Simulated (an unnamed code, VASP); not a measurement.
## Si8Ni7Pt (random alloy of the MnP-type NiSi-PtSi line, x = 0.125): VASP beside the unnamed code

Wanted: the spread between two codes on one cell, functional and k mesh. Of the first pair: The structure shown is the start of the unnamed-code relaxation below; VASP solves that cell, so the two are compared at the walk's first step.

Main program and level: unnamed code; plane waves, with VASP 6.6.1 beside it; PBE.

## 1. Set-up

The cell holds 64 atoms: 28 Ni, 32 Si and 4 Pt. Cell: a = 10.498 Å, b = 6.770 Å, c = 11.352 Å, α = 90.0°, β = 90.0°, γ = 90.0°. It derives from SiNi (MnP-type NiSi-PtSi), repeated 2×2×2. MnP-type NiSi-PtSi: 64 atoms, 4 of 32 Ni sites given to Pt at random, cell and internal coordinates interpolated linearly between the end members (Vegard's rule); (so at first; earlier steps may have moved the atoms), displaced by a Gaussian of 0.02 A. Lattice constants are starting values near those of PBE.

## 2. The unnamed code: relaxation, PBE

The unnamed code runs on its default PAW (the set named soft_2) files.

The two programs are compared at the cell with which this relaxation starts, whose forces are those of its first step.

Input file input.yaml:

```yaml
crystal:
  lattice:
    - [10.4975, 0.0, 0.0]
    - [0.0, 6.77, 0.0]
    - [0.0, 0.0, 11.3525]
  atoms:
    - { symbol: Ni, position: [0.00699, 0.12319, 0.09282] }
    - { symbol: Ni, position: [0.24406, 0.37756, 0.3397] }
    - { symbol: Ni, position: [0.49942, 0.37275, 0.40681] }
    - { symbol: Ni, position: [0.25342, 0.12932, 0.15262] }
    - { symbol: Si, position: [0.08889, 0.12387, 0.2953] }
    - { symbol: Si, position: [0.1584, 0.37449, 0.04175] }
    - { symbol: Si, position: [0.41058, 0.37672, 0.20476] }
    - { symbol: Si, position: [0.34168, 0.12766, 0.45759] }
    - { symbol: Ni, position: [0.00562, 0.12298, 0.59353] }
    - { symbol: Ni, position: [0.24432, 0.37421, 0.84468] }
    - { symbol: Ni, position: [0.49478, 0.37383, 0.90504] }
    - { symbol: Ni, position: [0.25229, 0.12302, 0.65623] }
    - { symbol: Si, position: [0.08737, 0.12569, 0.79622] }
    - { symbol: Si, position: [0.16191, 0.37443, 0.54174] }
    - { symbol: Si, position: [0.40908, 0.38, 0.70679] }
    - { symbol: Si, position: [0.33829, 0.12556, 0.9604] }
    - { symbol: Ni, position: [0.00413, 0.62682, 0.09428] }
    - { symbol: Ni, position: [0.24543, 0.87162, 0.34313] }
    - { symbol: Pt, position: [0.4957, 0.87673, 0.40773] }
    - { symbol: Ni, position: [0.25567, 0.62584, 0.15781] }
    - { symbol: Si, position: [0.08806, 0.6287, 0.2942] }
    - { symbol: Si, position: [0.15993, 0.87644, 0.04317] }
    - { symbol: Si, position: [0.41266, 0.87949, 0.21055] }
    - { symbol: Si, position: [0.33684, 0.62073, 0.45581] }
    - { symbol: Ni, position: [0.0042, 0.62759, 0.59431] }
    - { symbol: Ni, position: [0.24225, 0.8741, 0.84521] }
    - { symbol: Pt, position: [0.49654, 0.87725, 0.90586] }
    - { symbol: Ni, position: [0.25352, 0.62555, 0.65697] }
    - { symbol: Si, position: [0.08988, 0.62535, 0.79212] }
    - { symbol: Si, position: [0.16122, 0.87536, 0.54529] }
    - { symbol: Si, position: [0.41278, 0.87555, 0.70604] }
    - { symbol: Si, position: [0.33828, 0.62625, 0.95684] }
    - { symbol: Ni, position: [0.50324, 0.12513, 0.09266] }
    - { symbol: Ni, position: [0.74743, 0.37368, 0.34591] }
    - { symbol: Ni, position: [0.99687, 0.37675, 0.40432] }
    - { symbol: Ni, position: [0.75422, 0.12719, 0.15457] }
    - { symbol: Si, position: [0.58899, 0.1251, 0.29088] }
    - { symbol: Si, position: [0.6611, 0.3775, 0.04179] }
    - { symbol: Si, position: [0.91117, 0.37112, 0.20663] }
    - { symbol: Si, position: [0.83642, 0.12831, 0.45742] }
    - { symbol: Ni, position: [0.50385, 0.12271, 0.59599] }
    - { symbol: Pt, position: [0.74985, 0.36951, 0.84593] }
    - { symbol: Ni, position: [0.9992, 0.376, 0.90414] }
    - { symbol: Pt, position: [0.75554, 0.12447, 0.65519] }
    - { symbol: Si, position: [0.58716, 0.12663, 0.7947] }
    - { symbol: Si, position: [0.65931, 0.37654, 0.54128] }
    - { symbol: Si, position: [0.91203, 0.37514, 0.70637] }
    - { symbol: Si, position: [0.83931, 0.12757, 0.95802] }
    - { symbol: Ni, position: [0.50491, 0.62541, 0.09389] }
    - { symbol: Ni, position: [0.74728, 0.87569, 0.34495] }
    - { symbol: Ni, position: [0.99551, 0.86781, 0.40808] }
    - { symbol: Ni, position: [0.75807, 0.6263, 0.15607] }
    - { symbol: Si, position: [0.58924, 0.62465, 0.29333] }
    - { symbol: Si, position: [0.65836, 0.87347, 0.04154] }
    - { symbol: Si, position: [0.91097, 0.87412, 0.20757] }
    - { symbol: Si, position: [0.83917, 0.62791, 0.45708] }
    - { symbol: Ni, position: [0.50807, 0.6194, 0.59261] }
    - { symbol: Ni, position: [0.74782, 0.88247, 0.84331] }
    - { symbol: Ni, position: [0.99618, 0.87433, 0.9086] }
    - { symbol: Ni, position: [0.75335, 0.62701, 0.65569] }
    - { symbol: Si, position: [0.58708, 0.62593, 0.79419] }
    - { symbol: Si, position: [0.66296, 0.87467, 0.54221] }
    - { symbol: Si, position: [0.91157, 0.87571, 0.70719] }
    - { symbol: Si, position: [0.83936, 0.62843, 0.95735] }
kpoints:
  mp_grid: { grid: [2, 3, 2] }
hamiltonian:
  xc: pbe
scf:
  occupations: { method: fermi_dirac, width: 0.1 }
output:
  forces: true
relax:
  f_tol: 0.04
  max_steps: 150
  cell: {}
```

Command:

```bash
$ dft run input.yaml --threads 6 --pin off --max-ram 102400MiB --backend cuda --events-out ev --progress --plain --runs-dir out
```

Numbers of over 12 decimals in the logs are rounded to 6 here.

Log:

```text
Engine: dft, x86_64-unknown-linux-gnu
Pseudopotentials: kind: paw
Pseudopotential: Ni, paw, valence charge 18, recommended cutoff 420 eV (normal), Ni.paw
Pseudopotential: Si, paw, valence charge 4, recommended cutoff 420 eV (normal), Si.paw
Pseudopotential: Pt, paw, valence charge 18, recommended cutoff 420 eV (normal), Pt.paw
Functional definition: PBE
  parameter kappa = 0.804
  parameter beta = 0.066725
  exchange = pbe_x(kappa = kappa, mu = beta*pi^2/3)
  correlation = pbe_c(beta = beta)
concurrent solve slots: 4 of 6 are kept, ahead of what memory takes: no pass of the eigensolver takes more rounds on 4
device memory: the entry about to start is reckoned to put 14.7 GiB on a device that reports 70.5 GiB free
GPU FFT provider: cuFFT
GPU libraries: cuBLAS 13.8.2, cuFFT 12.4.0, cuSOLVER 12.3.4
Crystal: 64 atoms, lattice volume = 806.800 Å³
Basis set: ecut = 420 eV, 15777 PW (Γ), exchange–correlation on 144×96×160 points (8 copies of the dense FFT grid, shifted against one another)
Bands: 423, of which v1, the nominal top of the filled ones, is band 352 counted from 1 (351 counted from 0)
Symmetry: 1 space group operations
Space group: P1 (ITA 1), of the structure as read, at distance tolerance 9.3e-5 Å
k-points: 8 of 12 (time reversal used)
Non-local potential: Ni, projectors of the file, l = 0: 3, l = 1: 2, l = 2: 3, l = 3: 1
Non-local potential: Si, projectors of the file, l = 0: 2, l = 1: 2, l = 2: 2
Non-local potential: Pt, projectors of the file, l = 0: 3, l = 1: 2, l = 2: 2, l = 3: 1
PAW form: soft (Blöchl's): semilocal exchange-correlation on the pseudo side does not see the compensation charge
PAW one-centre angular grid: Ni, 590 points (default); XC on 64 Gauss nodes
PAW one-centre angular grid: Si, 110 points (default); XC on 64 Gauss nodes
PAW one-centre angular grid: Pt, 590 points (default); XC on 64 Gauss nodes
Initial density: superposition of atomic densities (neutral atoms: chi_scale 0, normalization atom), corrected by the library's trained network
Initial wavefunctions: pseudopotential atomic-orbital guess
GPU buffer pool allocated for 276480 grid points (all kernels)
GPU transforms: local potential and band sums: pruned to the plane-wave sphere, on 72×45×75
Functional: x = pbe(κ = 0.804, μ = 0.219515), c = pbe(β = 0.066725)
SCF iter   1: F=—  HF=-233982.104065 eV  |F-HF|=—  |Δ(HF+E_count)|=         —  Δρ=5.05e-3  dr2=1.98e-1  ethr=1.77e-3  ⟨swp⟩=5.8  Hψ=12659  notcnv=0  defer=92
preconditioner: auto → Kerker (q_TF=auto, 2.667 Å⁻¹)  [metal: Δε(μ)=0.076 eV  Ē_g=7.081 eV  σ=0.100 eV  W_gap=0.19  n_scr=264 (ndim 8)  ℏωp=27.7 eV  f_vac=0.000  D(μ)=14.73/eV (n_scr^D=74)]
SCF iter   2: F=—  HF=-233982.093200 eV  |F-HF|=—  |Δ(HF+E_count)|=   1.09e-2  Δρ=2.40e-3  dr2=7.54e-2  ethr=2.81e-5  ⟨swp⟩=2.0  Hψ=5350  notcnv=0  defer=114
SCF iter   3: F=—  HF=-233982.094371 eV  |F-HF|=—  |Δ(HF+E_count)|=   1.17e-3  Δρ=9.49e-4  dr2=1.93e-2  ethr=1.07e-5  ⟨swp⟩=1.0  Hψ=3127  notcnv=0  defer=114
SCF iter   4: F=—  HF=-233982.097663 eV  |F-HF|=—  |Δ(HF+E_count)|=   3.29e-3  Δρ=2.36e-4  dr2=4.10e-3  ethr=2.74e-6  ⟨swp⟩=1.0  Hψ=3127  notcnv=0  defer=114
SCF iter   5: F=—  HF=-233982.101414 eV  |F-HF|=—  |Δ(HF+E_count)|=   3.75e-3  Δρ=1.16e-4  dr2=3.73e-4  ethr=5.82e-7  ⟨swp⟩=1.5  Hψ=3139  notcnv=0  defer=114
SCF iter   6: F=—  HF=-233982.088064 eV  |F-HF|=—  |Δ(HF+E_count)|=   1.34e-2  Δρ=7.19e-5  dr2=6.67e-5  ethr=5.30e-8  ⟨swp⟩=2.4  Hψ=4374  notcnv=0  defer=114
SCF iter   7: F=—  HF=-233982.094104 eV  |F-HF|=—  |Δ(HF+E_count)|=   6.04e-3  Δρ=4.02e-5  dr2=9.93e-6  ethr=9.47e-9  ⟨swp⟩=2.1  Hψ=4187  notcnv=0  defer=114
SCF iter   8: F=—  HF=-233982.094103 eV  |F-HF|=—  |Δ(HF+E_count)|=   1.37e-6  Δρ=5.93e-6  dr2=4.97e-7  ethr=1.41e-9  ⟨swp⟩=2.0  Hψ=5719  notcnv=0  defer=114
SCF iter   9: F=—  HF=-233982.094103 eV  |F-HF|=—  |Δ(HF+E_count)|=   1.92e-8  Δρ=3.58e-6  dr2=1.11e-7  ethr=1.42e-11  ⟨swp⟩=4.0  Hψ=9224  notcnv=0
SCF iter  10: F=-233982.094103 eV  HF=-233982.094103 eV  |F-HF|=4.80e-9  |Δ(HF+E_count)|=   1.07e-8  Δρ=7.41e-7  dr2=5.55e-9  ethr=1.42e-11  ⟨swp⟩=3.0  Hψ=9057  notcnv=0
SCF 1 converged in 10 iterations: F = -233982.094103 eV  dr2 = 5.55e-9
  greatest PAW one-centre occupation: 1.001 electrons in one spin orbital (limit 2), on the Ni atom at site 57 (counted from 0), in its partial waves of l = 1
relax step   1: F+E_penalty+E_count = -233982.09410257 eV  Δ(F+E_penalty+E_count) = +0.000e0 eV  max|allowed force component| = 1.747e0 eV/Å  Δτ_max = 0.0000 Å  P = +1.790 GPa  Ω = 806.800 Å³  (10 SCF iters, dr2 threshold 1.00e-7 eV, accepted)
concurrent solve slots: 4 of 6 are kept, ahead of what memory takes: no pass of the eigensolver takes more rounds on 4
device memory: the entry about to start is reckoned to put 13.9 GiB (of the 14.7 GiB reckoned in all, the device holds 0.8 GiB already) on a device that reports 69.7 GiB free
GPU FFT provider: cuFFT
[...]
--- Relaxed structure (5 steps of the walk, 5 accepted, 1 SCFs on fresh bases) ---
  F+E_penalty+E_count = -233983.95719660 eV   max|allowed force component| = 2.165e-3 eV/Å   (the final SCF, on the basis selected at the relaxed cell)
  cell:  # Å, volume = 809.5838 Å³
    - [10.554334, -0.00599945, 0.00127808]
    - [-0.00386914, 6.712583, 0.00254554]
    - [0.00138218, 0.00426858, 11.427244]
  atoms:
    - { symbol: Ni, position: [0.0053757, 0.122109, 0.096719] }
    - { symbol: Ni, position: [0.243830, 0.374904, 0.343956] }
    - { symbol: Ni, position: [0.492961, 0.376582, 0.405001] }
    - { symbol: Ni, position: [0.252082, 0.127801, 0.156768] }
    - { symbol: Si, position: [0.089963, 0.124525, 0.291316] }
    - { symbol: Si, position: [0.157704, 0.374709, 0.042988] }
    - { symbol: Si, position: [0.407747, 0.375255, 0.211492] }
    - { symbol: Si, position: [0.333448, 0.131594, 0.461456] }
    - { symbol: Ni, position: [0.00579672, 0.119458, 0.592940] }
    - { symbol: Ni, position: [0.244663, 0.374048, 0.845516] }
    - { symbol: Ni, position: [0.492624, 0.380526, 0.908839] }
    - { symbol: Ni, position: [0.251299, 0.128768, 0.655323] }
    - { symbol: Si, position: [0.090987, 0.124137, 0.790581] }
    - { symbol: Si, position: [0.155946, 0.374863, 0.540468] }
    - { symbol: Si, position: [0.406304, 0.377255, 0.712182] }
    - { symbol: Si, position: [0.335677, 0.131768, 0.963794] }
    - { symbol: Ni, position: [0.00692131, 0.628837, 0.096393] }
    - { symbol: Ni, position: [0.244423, 0.876272, 0.343915] }
    - { symbol: Pt, position: [0.496934, 0.875195, 0.404057] }
    - { symbol: Ni, position: [0.252095, 0.623301, 0.156132] }
    - { symbol: Si, position: [0.090973, 0.626183, 0.290606] }
    - { symbol: Si, position: [0.162172, 0.876451, 0.041794] }
    - { symbol: Si, position: [0.403751, 0.875810, 0.201949] }
    - { symbol: Si, position: [0.332252, 0.619809, 0.461112] }
    - { symbol: Ni, position: [0.00583058, 0.630133, 0.594367] }
    - { symbol: Ni, position: [0.245784, 0.877610, 0.844734] }
    - { symbol: Pt, position: [0.498213, 0.872800, 0.905832] }
    - { symbol: Ni, position: [0.250679, 0.622416, 0.655119] }
    - { symbol: Si, position: [0.093099, 0.626728, 0.793029] }
    - { symbol: Si, position: [0.160790, 0.875801, 0.540143] }
    - { symbol: Si, position: [0.402108, 0.875245, 0.699943] }
    - { symbol: Si, position: [0.333321, 0.620255, 0.963045] }
    - { symbol: Ni, position: [0.502161, 0.130033, 0.096697] }
    - { symbol: Ni, position: [0.749998, 0.378018, 0.341844] }
    - { symbol: Ni, position: [0.997604, 0.377178, 0.403902470467] }
    - { symbol: Ni, position: [0.756127, 0.127484, 0.157539] }
    - { symbol: Si, position: [0.592321, 0.137115, 0.287120] }
    - { symbol: Si, position: [0.656429, 0.376548, 0.048508] }
    - { symbol: Si, position: [0.913853, 0.375954, 0.207955] }
    - { symbol: Si, position: [0.846505, 0.124495, 0.449041] }
    - { symbol: Ni, position: [0.497468, 0.134577, 0.594306] }
    - { symbol: Pt, position: [0.751186, 0.380466, 0.848658] }
    - { symbol: Ni, position: [1.001226, 0.374153, 0.906917] }
    - { symbol: Pt, position: [0.752552, 0.123376, 0.650682] }
    - { symbol: Si, position: [0.580459, 0.136064, 0.787430] }
    - { symbol: Si, position: [0.658962, 0.385627, 0.531703] }
    - { symbol: Si, position: [0.923375, 0.378068, 0.707447] }
    - { symbol: Si, position: [0.843623, 0.114378, 0.965524] }
    - { symbol: Ni, position: [0.500953, 0.621347, 0.096188] }
    - { symbol: Ni, position: [0.749864, 0.871452, 0.342049] }
    - { symbol: Ni, position: [0.998126, 0.872872, 0.405687] }
    - { symbol: Ni, position: [0.756914, 0.623658, 0.157664] }
    - { symbol: Si, position: [0.590754, 0.614380, 0.284633] }
    - { symbol: Si, position: [0.665443, 0.875114, 0.047702] }
    - { symbol: Si, position: [0.912809, 0.874598, 0.211795] }
    - { symbol: Si, position: [0.843270, 0.624336, 0.459271] }
    - { symbol: Ni, position: [0.499439, 0.618607, 0.593843] }
    - { symbol: Ni, position: [0.750766, 0.870027, 0.846396] }
    - { symbol: Ni, position: [1.000007, 0.876448, 0.907408] }
    - { symbol: Ni, position: [0.758119, 0.621944, 0.653630] }
    - { symbol: Si, position: [0.587999, 0.620319, 0.780908] }
    - { symbol: Si, position: [0.665332, 0.858579, 0.539093] }
    - { symbol: Si, position: [0.915192, 0.869828, 0.714352] }
    - { symbol: Si, position: [0.845191, 0.637119, 0.967356] }
```

It took 22 s on 1 × NVIDIA H100 80GB HBM3 with 6 threads of AMD EPYC 7R13 (Zen 3), shared host; peak memory 1.4 GiB.

The column dr2 measures how far the density is from self-consistency, as an energy; F and HF (Harris–Foulkes) agree once it is small.

[end of part 1 of 2]

[Lines on the potential files, build, host, timing and source positions are cut from VASP's logs without a mark.]

[Logs are printed without paths, hosts, clocks, repeated set-up lines and the standing remarks that a program may print on its own settings, such as how far it seeks lower states.]

[Hosts, paths, dates, database ids (printed as entryN), source tags and the programs' standing remarks are cut or masked in the printed files.]

[VASP runs that did not converge can be left out without a line of their own.]
